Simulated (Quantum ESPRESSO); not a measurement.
```
CsLiCl2
1.0
    4.90104     0.00000     0.00000
    0.00000     4.90104     0.00000
    0.00000     0.00000     9.45465
Cs Li Cl
2 2 4
Direct
  0.00000   0.50000   0.30266
  0.50000   0.00000   0.69734
  0.50000   0.00000   0.08060
  0.00000   0.50000   0.91940
  0.00000   0.50000   0.67140
  0.50000   0.00000   0.32860
  0.00000   0.00000   0.00000
  0.50000   0.50000   0.00000
```
Geometry: a computed entry of the Materials Project; it was not checked against measured cells. It is CsLiCl2 in P4/nmm; whether this form has been observed was not checked. Stability against distortions was not tested.

A lattice sum over point charges, one formal value an element (Cs +1, Li +1, Cl -1), with no Sternheimer factor, costs far less than a self-consistent run. Taken along the main axis of each site's self-consistent tensor, it gives:

| site | V along that axis, point charges (a.u.) |
|---|---|
| Cs (atoms 1, 2) | 0.002 |
| Cl1 (atoms 5, 6) | 0.013 |
| Cl2 (atoms 7, 8) | -0.012 |

Problem. How do the values of PBE PAW (JTH datasets; density from pw.x of a modified build of Quantum ESPRESSO, gradients reconstructed from it by a script) compare?

Solution. 
| site | Vzz, PAW (a.u.) | PAW over point charges |
|---|---|---|
| Cs | 0.392 | – |
| Cl1 | 0.211 | 16 |
| Cl2 | -0.140 | 11 |
  Cores are frozen. Against all-electron runs on small test molecules, this scheme's |Vzz| missed by −3 to −9 % on Cl. Cs had no test against all-electron runs. Spin–orbit coupling is left out, a limit on Cs.
